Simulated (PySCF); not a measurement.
Computed with B3LYP-D3(BJ)/def2-TZVP (PySCF). Gas-phase values, no solvent. B3LYP has the VWN-RPA correlation part, as in Gaussian. 

Reference species (SMILES): `[AlH2]` (neutral, multiplicity 2).

- dipole moment: 0.50 D
- highest occupied spin orbital: -5.38 eV

Changed species: `[SeH]` (radical fragment; the reference has radical fragment).

**Question.** Predict the effect on the dipole moment and highest occupied spin orbital.

**Answer.** the dipole moment goes up by 0.05 D, to 0.55 D; the highest occupied spin orbital falls by 1.39 eV, to -6.77 eV.
